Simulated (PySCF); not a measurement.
Gas-phase reaction: 2 SiH3 + C4H10 (isobutane) ⇌ 2 (CH3)2SiH2

Method: PySCF energies (xtb for GFN2) plus ideal-gas RRHO corrections (1 bar). † marks an energy on the PBE0/def2-TZVP geometry and frequencies; other levels use their own. MP2 freezes the core. 6-31G* has spherical d functions here. Open shells (unrestricted): SiH3 (multiplicity 2); the rest are closed-shell singlets. GFN2 has no spin-polarisation term. B3LYP is the form with VWN-RPA correlation. MP2 isn't extrapolated to the basis-set limit.

| level | ΔH°(298 K), kJ |
|---|---|
| B3LYP/6-31G* | -386 |
| GFN2-xTB | ? |
| MP2/def2-SVP† | -379 |
| MP2/def2-TZVPP† | -431 |
| PBE/def2-SVP | ? |
| PBE/def2-TZVP† | -411 |
| PBE0/def2-SVP† | -395 |
| PBE0/def2-TZVP | ? |
| ωB97M-V/def2-TZVP† | ? |
| ωB97X-V/def2-TZVP† | -438 |

### Question
What belongs in the gaps?

### Answer

- GFN2-xTB, ΔH°(298 K), kJ: -258
- PBE/def2-SVP, ΔH°(298 K), kJ: -389
- PBE0/def2-TZVP, ΔH°(298 K), kJ: -415
- ωB97M-V/def2-TZVP†, ΔH°(298 K), kJ: -447
